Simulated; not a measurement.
# P on Cu(100): change of the work function, part 3 of 4

How does P on the hollow site change the work function of Cu(100) as the layer fills?

Plane-wave DFT, PBE, built-in PAW.

So far, work function, upper face (eV): step 2 (the clean slab) 4.57; step 3 (37 atoms, coverage 0.111 ML, cell 3x3) 4.90.

## 4. Adsorbate added, k-mesh 6×6×1, coverage 0.25 ML

System of this step: Cu16P (P/Cu(100)). The cell holds 17 atoms: 16 Cu and 1 P. Cell: a = 5.105 Å, b = 5.105 Å, c = 25.092 Å, α = 90.0°, β = 90.0°, γ = 90.0°. Vacuum lies along c.

Another coverage, to see how the dipoles act on each other as their distance changes.

input.yaml reads:

```yaml
crystal:
  lattice:
    - [5.1053109602, 0.0, 0.0]
    - [0.0, 5.1053109602, 0.0]
    - [0.0, 0.0, 25.0918696505]
  atoms:
    - { symbol: Cu, position: [0.25, 0.25, 0.3586819207] }
    - { symbol: Cu, position: [0.0, 0.0, 0.4306175726] }
    - { symbol: Cu, position: [0.25, 0.25, 0.503801833] }
    - { symbol: Cu, position: [0.0, 0.0, 0.5746072193] }
    - { symbol: Cu, position: [0.25, 0.75, 0.3586819207] }
    - { symbol: Cu, position: [0.0, 0.5, 0.4306175726] }
    - { symbol: Cu, position: [0.25, 0.75, 0.503801833] }
    - { symbol: Cu, position: [0.0, 0.5, 0.5746072193] }
    - { symbol: Cu, position: [0.75, 0.25, 0.3586819207] }
    - { symbol: Cu, position: [0.5, 0.0, 0.4306175726] }
    - { symbol: Cu, position: [0.75, 0.25, 0.503801833] }
    - { symbol: Cu, position: [0.5, 0.0, 0.5746072193] }
    - { symbol: Cu, position: [0.75, 0.75, 0.3586819207] }
    - { symbol: Cu, position: [0.5, 0.5, 0.4306175726] }
    - { symbol: Cu, position: [0.75, 0.75, 0.503801833] }
    - { symbol: Cu, position: [0.5, 0.5, 0.5746072193] }
    - { symbol: P, position: [0.25, 0.25, 0.6413180793] }
kpoints:
  mp_grid: { grid: [6, 6, 1] }
hamiltonian:
  xc: pbe
scf:
  occupations: { method: fermi_dirac, width: 0.1 }
  convergence: { dr2_threshold: 1.0e-08 }
efield:
  axis: 3
  dipole_correction: true
  ramp_position: 0.97
  ramp_width: 0.06
relax:
  f_tol: 0.02
  max_steps: 60
  constraints: [{ sites: [0, 1, 4, 5, 8, 9, 12, 13] }]
output:
  dos: { projected: true, e_range: [-8, 4] }
  write_potential: true
  write_density: true
  volumetric_format: npy
  elf: true
```

Started as:

```console
$ dft run input.yaml --threads 4 --pin off --max-ram 16384MiB --backend cpu --events-out ev --progress --plain --runs-dir out
```

Numbers of over 12 decimals in the logs are rounded to 6 here.

What it wrote:

```text
[...]
Crystal: 17 atoms, lattice volume = 654.000 Å³
Basis set: ecut = 420 eV, 12707 PW (Γ), exchange–correlation on 72×72×360 points (8 copies of the dense FFT grid, shifted against one another)
Bands: 186, of which v1, the nominal top of the filled ones, is band 155 counted from 1 (154 counted from 0)
Symmetry: 8 space group operations
[...]
k-points: 10 of 36
[...]
SCF iter   1: F=—  HF=-106754.206494 eV  |F-HF|=—  |Δ(HF+E_count)|=         —  Δρ=2.69e-3  dr2=5.84e-1  ethr=1.77e-3  p=-0.151 e·Å  D=-4.19e-2 V/Å  ΔV_dip=1.05 eV  dr2_dipole=2.50e-1  V_vac-E_F(+/−)=5.41/4.36 eV  ⟨swp⟩=9.4  Hψ=8846  notcnv=0  defer=110
[...]
SCF iter  12: F=-106754.198040 eV  HF=-106754.198040 eV  |F-HF|=4.31e-8  |Δ(HF+E_count)|=   1.13e-7  Δρ=9.37e-7  dr2=3.89e-9  ethr=3.24e-12  p=-0.121 e·Å  D=-3.35e-2 V/Å  ΔV_dip=0.84 eV  dr2_dipole=3.15e-10  V_vac-E_F(+/−)=5.38/4.54 eV  ⟨swp⟩=19.3  Hψ=15241  notcnv=0
SCF 1 converged in 12 iterations: F = -106754.198040 eV  dr2 = 3.89e-9
[...]
relax step   1: F+E_penalty+E_count = -106754.19804026 eV  Δ(F+E_penalty+E_count) = +0.000e0 eV  max|allowed force component| = 2.445e0 eV/Å  Δτ_max = 0.0000 Å  (12 SCF iters, accepted)
[...]
SCF iter  11: F=-106754.548000 eV  HF=-106754.548000 eV  |F-HF|=9.00e-8  |Δ(HF+E_count)|=   1.46e-8  Δρ=1.06e-6  dr2=5.67e-9  ethr=3.24e-12  p=-0.115 e·Å  D=-3.17e-2 V/Å  ΔV_dip=0.80 eV  dr2_dipole=1.68e-11  V_vac-E_F(+/−)=5.31/4.51 eV  ⟨swp⟩=13.9  Hψ=14881  notcnv=0
SCF 2 converged in 11 iterations: F = -106754.548000 eV  dr2 = 5.67e-9
relax step   2: F+E_penalty+E_count = -106754.54799978 eV  Δ(F+E_penalty+E_count) = -3.500e-1 eV  max|allowed force component| = 1.437e0 eV/Å  Δτ_max = 0.1668 Å  (11 SCF iters, accepted)
SCF iter   1: F=—  HF=-106754.696722 eV  |F-HF|=—  |Δ(HF+E_count)|=         —  Δρ=5.45e-3  dr2=1.04e-1  ethr=1.62e-4  p=-0.115 e·Å  D=-3.17e-2 V/Å  ΔV_dip=0.80 eV  dr2_dipole=7.82e-3  V_vac-E_F(+/−)=5.30/4.50 eV  ⟨swp⟩=5.7  Hψ=5736  notcnv=0  defer=178
[...]
SCF iter  11: F=-106754.661164 eV  HF=-106754.661164 eV  |F-HF|=1.26e-7  |Δ(HF+E_count)|=   1.43e-7  Δρ=1.40e-6  dr2=9.54e-9  ethr=3.24e-12  p=-0.108 e·Å  D=-2.98e-2 V/Å  ΔV_dip=0.75 eV  dr2_dipole=8.51e-13  V_vac-E_F(+/−)=5.24/4.49 eV  ⟨swp⟩=15.6  Hψ=14476  notcnv=0
SCF 3 converged in 11 iterations: F = -106754.661164 eV  dr2 = 9.54e-9
[...]
relax step   3: F+E_penalty+E_count = -106754.66116445 eV  Δ(F+E_penalty+E_count) = -1.132e-1 eV  max|allowed force component| = 7.734e-1 eV/Å  Δτ_max = 0.1532 Å  (11 SCF iters, accepted)
[...]
relax step   4: F+E_penalty+E_count = -106754.71463389 eV  Δ(F+E_penalty+E_count) = -5.347e-2 eV  max|allowed force component| = 2.262e-1 eV/Å  Δτ_max = 0.0700 Å  (10 SCF iters, accepted)
[...]
relax step   5: F+E_penalty+E_count = -106754.71721584 eV  Δ(F+E_penalty+E_count) = -2.582e-3 eV  max|allowed force component| = 9.229e-2 eV/Å  Δτ_max = 0.0373 Å  (10 SCF iters, accepted)
SCF iter   1: F=—  HF=-106754.719933 eV  |F-HF|=—  |Δ(HF+E_count)|=         —  Δρ=7.44e-4  dr2=2.71e-3  ethr=1.04e-5  p=-0.105 e·Å  D=-2.89e-2 V/Å  ΔV_dip=0.73 eV  dr2_dipole=2.83e-4  V_vac-E_F(+/−)=5.21/4.48 eV  ⟨swp⟩=3.0  Hψ=3918  notcnv=0  defer=179
[...]
SCF iter   9: F=-106754.719062 eV  HF=-106754.719061 eV  |F-HF|=2.69e-8  |Δ(HF+E_count)|=   3.71e-8  Δρ=1.14e-6  dr2=6.74e-9  ethr=3.24e-12  p=-0.103 e·Å  D=-2.86e-2 V/Å  ΔV_dip=0.72 eV  dr2_dipole=4.23e-10  V_vac-E_F(+/−)=5.20/4.48 eV  ⟨swp⟩=11.6  Hψ=13910  notcnv=0
SCF 6 converged in 9 iterations: F = -106754.719062 eV  dr2 = 6.74e-9
relax step   6: F+E_penalty+E_count = -106754.71906152 eV  Δ(F+E_penalty+E_count) = -1.846e-3 eV  max|allowed force component| = 3.038e-3 eV/Å  Δτ_max = 0.0178 Å  (9 SCF iters, accepted)
[...]
SCF converged after 9 iterations
Free energy (F): -106754.719062 eV
[...]
Internal energy: -106754.546080 eV  (E = F + TS)
E sigma→0 (E₀):  -106754.632571 eV
Entropy (-TS):   -0.172981 eV (-10.175 meV/atom)
Fermi energy:    1.760728 eV
Dipole field:    D = -0.028588 V/Å  (p = -0.103323 e·Å, saw-weighted, corrected)
Work function:   Φ+ = 5.1964 eV   Φ− = 4.4791 eV
[...]
--- Forces (eV/Å), atoms counted from 1 ---
  atom   1  Cu     0.00000000     0.00000000     0.12146247
  atom   2  Cu     0.00095439     0.00095439    -0.12476760
  atom   3  Cu     0.00000000     0.00000000    -0.00009853
  atom   4  Cu    -0.00048094    -0.00048094     0.00071410
  atom   5  Cu    -0.00000000     0.00000000     0.12544439
  atom   6  Cu     0.00095439    -0.00095439    -0.12476760
  atom   7  Cu     0.00000000     0.00000000    -0.00269808
  atom   8  Cu    -0.00048094     0.00048094     0.00071410
  atom   9  Cu     0.00000000     0.00000000     0.12544439
  atom  10  Cu    -0.00095439     0.00095439    -0.12476760
  atom  11  Cu     0.00000000     0.00000000    -0.00269808
  atom  12  Cu     0.00048094    -0.00048094     0.00071410
  atom  13  Cu     0.00000000     0.00000000     0.13290762
  atom  14  Cu    -0.00095439    -0.00095439    -0.12476760
  atom  15  Cu     0.00000000     0.00000000    -0.00303808
  atom  16  Cu     0.00048094     0.00048094     0.00071410
  atom  17  P      0.00000000     0.00000000    -0.00048307
  max |Σ_I F_I| component: 2.90e-5 eV/Å
--- Band table (eV; the first three rows and the last of 10) ---
  k-point 0: bands = [... 151 lower, 1.2918, 1.2918, 1.3840, 1.4988, 1.5888, 1.6897, 1.7223, 1.7223, ... 27 higher]
  k-point 1: bands = [... 151 lower, 1.1697, 1.3197, 1.5358, 1.6572, 1.9200, 1.9847, 2.3119, 3.0046, ... 27 higher]
  k-point 2: bands = [... 151 lower, 1.3889, 1.3984, 2.0182, 2.0343, 2.3091, 2.5617, 2.7478, 3.2484, ... 27 higher]
  k-point 9: bands = [... 151 lower, 0.5327, 0.6714, 1.3741, 1.3741, 1.8667, 1.8848, 3.2091, 3.2091, ... 27 higher]
--- Relaxed structure (6 steps of the walk, 6 accepted, 0 SCFs on fresh bases) ---
  F+E_penalty+E_count = -106754.71906152 eV   max|allowed force component| = 3.038e-3 eV/Å
  atoms:
    - { symbol: Cu, position: [0.25, 0.25, 0.3586819207] }
    - { symbol: Cu, position: [0.0, 0.0, 0.430618] }
    - { symbol: Cu, position: [0.25, 0.25, 0.503092] }
    - { symbol: Cu, position: [-0.00691568, -0.00691568, 0.576321] }
    - { symbol: Cu, position: [0.25, 0.75, 0.3586819207] }
    - { symbol: Cu, position: [0.0, 0.5, 0.430618] }
    - { symbol: Cu, position: [0.25, 0.75, 0.503387] }
    - { symbol: Cu, position: [-0.00691568, 0.506916, 0.576321] }
    - { symbol: Cu, position: [0.75, 0.25, 0.3586819207] }
    - { symbol: Cu, position: [0.5, 0.0, 0.430618] }
    - { symbol: Cu, position: [0.75, 0.25, 0.503387] }
    - { symbol: Cu, position: [0.506916, -0.00691568, 0.576321] }
    - { symbol: Cu, position: [0.75, 0.75, 0.3586819207] }
    - { symbol: Cu, position: [0.5, 0.5, 0.430618] }
    - { symbol: Cu, position: [0.75, 0.75, 0.504244] }
    - { symbol: Cu, position: [0.506916, 0.506916, 0.576321] }
    - { symbol: P, position: [0.25, 0.25, 0.626555] }
```

Elapsed: 5 min, on 4 threads of Arm Neoverse V1, shared host; peak memory 3.1 GiB; 20 min of CPU time.

Step by step:

```tsv
step	energy less that of the first step (eV)	largest force component (eV/Å)
1	0.0000	2.4445
2	-0.3500	1.4370
3	-0.4631	0.7734
4	-0.5166	0.2262
5	-0.5192	0.0923
6	-0.5210	0.0030
```

Forces are held to the 8 operations that the run works with; a distortion that breaks them can't arise in this run.

The atoms that moved most (Å):

```tsv
atom	dx	dy	dz	length
P17	0.000	0.000	-0.370	0.370
Cu16	0.035	0.035	0.043	0.066
Cu12	0.035	-0.035	0.043	0.066
Cu8	-0.035	0.035	0.043	0.066
Cu4	-0.035	-0.035	0.043	0.066
Cu3	0.000	0.000	-0.018	0.018
Cu15	0.000	0.000	0.011	0.011
Cu11	0.000	0.000	-0.010	0.010
```

Final coordinates:

```xyz
17
Lattice="5.1053 0.0000 0.0000 0.0000 5.1053 0.0000 0.0000 0.0000 25.0919" Properties=species:S:1:pos:R:3
Cu    1.2763    1.2763    9.0000
Cu    0.0000    0.0000   10.8050
Cu    1.2763    1.2763   12.6235
Cu   -0.0353   -0.0353   14.4610
Cu    1.2763    3.8290    9.0000
Cu    0.0000    2.5527   10.8050
Cu    1.2763    3.8290   12.6309
Cu   -0.0353    2.5880   14.4610
Cu    3.8290    1.2763    9.0000
Cu    2.5527    0.0000   10.8050
Cu    3.8290    1.2763   12.6309
Cu    2.5880   -0.0353   14.4610
Cu    3.8290    3.8290    9.0000
Cu    2.5527    2.5527   10.8050
Cu    3.8290    3.8290   12.6524
Cu    2.5880    2.5880   14.4610
P     1.2763    1.2763   15.7214
```

This step gave:

- energy at zero smearing: -106754.6326 eV
- work function, upper face: 5.196 eV
- work function, lower face: 4.479 eV
- dipole along the normal: -0.1033 e·Å
- step between the vacuum levels: 0.7173 eV

The density of states has structure finer than the step of the table below, so its rows give means over 0.25 eV, whole bins alone (the curve runs from -8 to 1.98 eV). Peaks (eV: height): -2.950: 110, -2.890: 99.2, -2.830: 104, -2.770: 85.0, -2.590: 72.6, -2.230: 71.9, -1.860: 75.8.

Density of states against energy, zero at the Fermi level; means over each step:

```tsv
energy (eV)	density of states (states/eV a cell)
-7.75	1.31
-7.50	1.40
-7.25	0.979
-7.00	1.35
-6.75	3.14
-6.50	3.28
-6.25	2.94
-6.00	3.06
-5.75	3.15
-5.50	5.21
-5.25	5.00
-5.00	9.54
-4.75	14.7
-4.50	20.2
-4.25	23.8
-4.00	36.2
-3.75	39.4
-3.50	35.9
-3.25	41.9
-3.00	60.3
-2.75	58.6
-2.50	57.4
-2.25	63.7
-2.00	61.9
-1.75	70.1
-1.50	45.6
-1.25	10.5
-1.00	9.11
-0.75	6.04
-0.50	9.28
-0.25	4.91
0.00	5.15
0.25	6.79
0.50	6.13
0.75	5.07
1.00	3.77
1.25	4.64
1.50	7.05
1.75	4.59
```

Projected DOS per atom over height of the atomic layer and energy from the Fermi level. Layers: Cu4 Cu4 Cu4 Cu4 P from below.

Values in states/eV, 22 rows by 5 columns, each cell a mean:
```
0.12 0.13 0.15 0.11 0.22
0.19 0.19 0.16 0.17 0.59
0.15 0.20 0.15 0.15 0.55
0.29 0.28 0.26 0.22 0.73
0.24 0.23 0.23 0.15 0.56
0.32 0.27 0.29 0.48 1.45
0.51 0.40 0.38 0.38 0.97
3.30 2.06 1.83 0.97 0.63
5.73 3.66 4.27 3.28 0.47
4.70 3.07 3.10 4.48 0.56
3.29 3.30 3.44 4.05 0.59
2.10 2.81 2.88 3.06 0.62
1.33 2.31 2.03 2.59 0.81
1.00 2.70 2.22 1.48 0.71
0.57 1.31 1.26 1.03 1.03
0.28 0.48 0.59 0.56 0.56
0.19 0.30 0.34 0.28 0.28
0.13 0.23 0.22 0.16 0.14
0.13 0.19 0.22 0.15 0.13
0.10 0.16 0.18 0.08 0.11
0.03 0.11 0.11 0.04 0.02
0.04 0.13 0.12 0.03 0.04
```
Columns: height of the atomic layer (Å) from 9 to 15.7 (not evenly spaced); rows upwards: energy from the Fermi level (eV) from -7.96 to 1.95.

Electrostatic potential energy in the ca plane at fractional y = 0.250, with atoms of Cu and P within 0.2 Å of it. With pseudopotentials it is smooth inside the atoms' cores, unlike the true potential.

Ten even steps from '0' (-52 eV) to '9' (7 eV), each cell a mean:
```
99998888999999888899999999999999999999999999
99986336899998633689999999999999999999999999
99972003899997200379999999999999999999999999
99961002799996100279999999999999999999999999
99984115899998411589999999999999999999999999
99997668999999766899999999999999999999999999
99999899999999988999999999999999999999999999
99998888999999888899998888999999999999999999
99986336899998633689987424799999999999999999
99972003899997200379984000589999999999999999
99961002799996100279984000489999999999999999
99984115899997411589986102699999999999999999
99997668999999766899998667899999999999999999
99999899999999988999999999999999999999999999
```
Columns run along c (16.0 Å, from fractional 0.28 to 0.92 of the cell; values clipped at the 3rd and 97th percentile), rows up along a (5.1 Å). Atoms in or near the plane, at fractional coordinates: Cu at (0.36, 0.25), Cu at (0.50, 0.25), Cu at (0.36, 0.75), Cu at (0.50, 0.75), P at (0.63, 0.25).

Valence density in the ca plane at fractional y = 0.250, with atoms of Cu and P within 0.2 Å of it. It is the smooth field of the valence electrons, not physical close to the nuclei.

Ten steps, logarithmic in the rise over the least value, from '0' (0 e/Å³) to '9' (40 e/Å³), each cell a mean:
```
00001111001100111100000000000000000000000000
00012442100001344210000000000000000000000000
00025985100002598510000000000000000000000000
00026995100002699510000000000000000000000000
00014763100001476310000000000000000000000000
00001221100001122110000000000000000000000000
00000111001100111000111000000000000000000000
00001111001100111100111111000000000000000000
00012442100001344210111221100000000000000000
00025985100002698410011111110000000000000000
00026995100002699510011101210000000000000000
00014763100001476310011211100000000000000000
00001221100001122100111111100000000000000000
00000111001100111000111110000000000000000000
```
Columns run along c (16.0 Å, from fractional 0.28 to 0.92 of the cell), rows up along a (5.1 Å). Atoms in or near the plane, at fractional coordinates: Cu at (0.36, 0.25), Cu at (0.50, 0.25), Cu at (0.36, 0.75), Cu at (0.50, 0.75), P at (0.63, 0.25).

ELF in the ca plane at fractional y = 0.250, with atoms of Cu and P within 0.2 Å of it. It is the smooth field of the valence electrons, not physical close to the nuclei.

Values, 8 rows by 16 columns, each cell a mean:
```
0.13 0.19 0.20 0.23 0.24 0.20 0.20 0.23 0.29 0.28 0.10 0.01 0.00 0.00 0.00 0.00
0.11 0.29 0.45 0.20 0.21 0.48 0.26 0.22 0.14 0.04 0.01 0.00 0.00 0.00 0.00 0.00
0.12 0.24 0.34 0.21 0.22 0.36 0.22 0.23 0.16 0.07 0.02 0.00 0.00 0.00 0.00 0.00
0.13 0.21 0.22 0.24 0.25 0.21 0.22 0.23 0.38 0.43 0.19 0.02 0.00 0.00 0.00 0.00
0.11 0.18 0.20 0.23 0.25 0.19 0.20 0.31 0.69 0.81 0.55 0.10 0.00 0.00 0.00 0.00
0.10 0.29 0.45 0.21 0.21 0.48 0.25 0.35 0.31 0.67 0.74 0.17 0.01 0.00 0.00 0.00
0.10 0.24 0.34 0.21 0.22 0.36 0.21 0.35 0.46 0.74 0.70 0.15 0.01 0.00 0.00 0.00
0.12 0.20 0.22 0.24 0.25 0.21 0.22 0.28 0.64 0.75 0.45 0.07 0.00 0.00 0.00 0.00
```
Columns run along c (16.0 Å, from fractional 0.28 to 0.92 of the cell), rows up along a (5.1 Å). Atoms in or near the plane, at fractional coordinates: Cu at (0.36, 0.25), Cu at (0.50, 0.25), Cu at (0.36, 0.75), Cu at (0.50, 0.75), P at (0.63, 0.25).

The relaxation took 6 steps and lowered the energy by 0.52 eV; the largest force on the free atoms ends at 0.0030 eV/Å.

By hand: a sheet of dipoles makes a step −p/(ε₀A) in the electron's potential. With e/ε₀ = 180.95 V·Å, p = -0.1033 e·Å and A = 26.06 Å², that is −180.95 × (-0.1033) / 26.06 = +0.717 eV, and the two vacuum levels of the run differ by +0.717 eV.

The covered face has 5.20 eV, +0.63 eV against the clean one; the bare back face has moved by -0.10 eV, a measure of how thin the slab is.

## 5. The covered slab, k-mesh 6×6×1, coverage 0.5 ML

System of this step: Cu8P (P/Cu(100)). The cell holds 18 atoms: 16 Cu and 2 P. Cell: a = 5.105 Å, b = 5.105 Å, c = 25.092 Å, α = 90.0°, β = 90.0°, γ = 90.0°. Vacuum lies along c.

Another coverage, to see how the dipoles act on each other as their distance changes.

Edit input.yaml of step 4 so:

```diff
@@ -23,2 +23,3 @@
     - { symbol: P, position: [0.25, 0.25, 0.6413180793] }
+    - { symbol: P, position: [0.75, 0.75, 0.6413180793] }
 kpoints:
```

What it wrote:

```text
[...]
Crystal: 18 atoms, lattice volume = 654.000 Å³
Basis set: ecut = 420 eV, 12707 PW (Γ), exchange–correlation on 72×72×360 points (8 copies of the dense FFT grid, shifted against one another)
Bands: 189, of which v1, the nominal top of the filled ones, is band 157 counted from 1 (156 counted from 0)
Symmetry: 16 space group operations
[...]
- { symbol: Cu, position: [0.25, 0.75, 0.502497] }
    - { symbol: Cu, position: [0, 0.5, 0.577449] }
[...]
- { symbol: Cu, position: [0.75, 0.75, 0.3586819207] }
    - { symbol: Cu, position: [0.5, 0.5, 0.430618] }
    - { symbol: Cu, position: [0.75, 0.75, 0.503870] }
    - { symbol: Cu, position: [0.5, 0.5, 0.577449] }
    - { symbol: P, position: [0.25, 0.25, 0.632808] }
    - { symbol: P, position: [0.75, 0.75, 0.632808] }
[key lines of the parts left out:]
SCF converged after 10 iterations
Free energy (F): -107510.349972 eV
Fermi energy:    2.075878 eV
Dipole field:    D = -0.029462 V/Å  (p = -0.106481 e·Å, saw-weighted, corrected)
Work function:   Φ+ = 5.2695 eV   Φ− = 4.5303 eV
```

It took 3.8 min on 4 threads; peak memory 3.2 GiB.

Relaxation path:

```tsv
step	energy less that of the first step (eV)	largest force component (eV/Å)
1	0.0000	1.6198
2	-0.3321	1.0745
3	-0.5472	0.1608
4	-0.5509	0.0185
```

Forces are held to the 16 operations that the run works with; a distortion that breaks them can't arise in this run.

The atoms that moved most (Å):

```tsv
atom	dx	dy	dz	length
P18	0.000	0.000	-0.214	0.214
P17	0.000	0.000	-0.214	0.214
Cu4	0.000	0.000	0.071	0.071
Cu8	0.000	0.000	0.071	0.071
Cu16	0.000	0.000	0.071	0.071
Cu12	0.000	0.000	0.071	0.071
Cu7	0.000	0.000	-0.033	0.033
Cu11	0.000	0.000	-0.033	0.033
```

The relaxed structure:

```
Cu P
1.0
     5.10531    0.00000    0.00000
     0.00000    5.10531    0.00000
     0.00000    0.00000   25.09187
Cu P
16 2
Cartesian
  1.2763 1.2763 9.0000
  0.0000 0.0000 10.8050
  1.2763 1.2763 12.6430
  0.0000 0.0000 14.4893
  1.2763 3.8290 9.0000
  0.0000 2.5527 10.8050
  1.2763 3.8290 12.6086
  0.0000 2.5527 14.4893
  3.8290 1.2763 9.0000
  2.5527 0.0000 10.8050
  3.8290 1.2763 12.6086
  2.5527 0.0000 14.4893
  3.8290 3.8290 9.0000
  2.5527 2.5527 10.8050
  3.8290 3.8290 12.6430
  2.5527 2.5527 14.4893
  1.2763 1.2763 15.8783
  3.8290 3.8290 15.8783
```

The relaxation took 4 steps and lowered the energy by 0.55 eV; the largest force on the free atoms ends at 0.019 eV/Å.

The covered face has 5.27 eV, +0.70 eV against the clean one; the bare back face has moved by -0.05 eV, a measure of how thin the slab is.

(Part 3 of 4 ends here.)

[Logs are printed without paths, hosts, clocks, repeated set-up lines and the standing remarks that a program may print on its own settings, such as how far it seeks lower states.]

[Hosts, paths, dates, database ids (printed as entryN), source tags and the programs' standing remarks are cut or masked in the printed files.]

[Maps of the electrostatic potential energy from the program leave out the sawtooth potential of an applied field or a dipole correction, so their vacuum need not be flat; planar profiles and work functions include it.]
